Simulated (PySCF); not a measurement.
Gas-phase reaction: 3 SiH2F2 + 2 SiO + 4 H2 → SiF2(OH)2 + 4 SiH3F

Computed with PySCF and rigid-rotor harmonic-oscillator thermochemistry at 1 bar. † marks an energy on the PBE0/def2-TZVP geometry and frequencies; other levels use their own. All species are closed-shell singlets. SiF2(OH)2: computed as isolated molecules; such fragments, hydroxides, amides, oligomers or adducts are transient or little studied in the gas.

PBE/def2-TZVP† gives ΔH°(298 K) = -374 kJ.

Task: What do PBE0/def2-TZVP, ωB97X-V/def2-TZVP†, PBE/def2-SVP give?

Result: PBE0/def2-TZVP: -456 kJ; ωB97X-V/def2-TZVP†: -452 kJ; PBE/def2-SVP: -410 kJ. For scale, ΔH°(298 K) is -374 kJ at this level, -401 kJ at ωB97M-V/def2-TZVP†, and runs from -510 to -294 kJ over the 20 levels computed.
